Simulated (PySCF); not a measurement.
Gas-phase reaction: SnH3F + H2O2 = SnO2 + 5 H + F

Method: PySCF energies plus ideal-gas RRHO corrections (1 bar). † marks an energy on the PBE0/def2-TZVP geometry and frequencies; other levels use their own. CCSD(T) freezes the core. Open shells (unrestricted): H (multiplicity 2), F (multiplicity 2); the rest are closed-shell singlets. Spin-orbit splitting is ignored; it lowers the true energy and changes the entropy of F. Sn: scalar-relativistic def2 core potential, no spin-orbit coupling. SnH3F, SnO2: computed as isolated molecules; such fragments, hydroxides, amides, oligomers or adducts are transient or little studied in the gas. CCSD(T) isn't extrapolated to the basis-set limit. Warning, large T1 diagnostic: SnO2 (CCSD(T)/def2-TZVPP†).

PBE/def2-SVP gives ΔH°(298 K) = 1462 kJ.

### Question
What do CCSD(T)/def2-TZVPP†, M06-2X/def2-TZVP†, ωB97X-V/def2-TZVP† give?

### Answer
CCSD(T)/def2-TZVPP†: 1474 kJ; M06-2X/def2-TZVP†: 1500 kJ; ωB97X-V/def2-TZVP†: 1516 kJ. For scale, ΔH°(298 K) is 1462 kJ at this level, 1521 kJ at ωB97M-V/def2-TZVP†, and runs from 1213 to 1654 kJ over the 18 levels computed († marks an energy on the PBE0/def2-TZVP geometry).
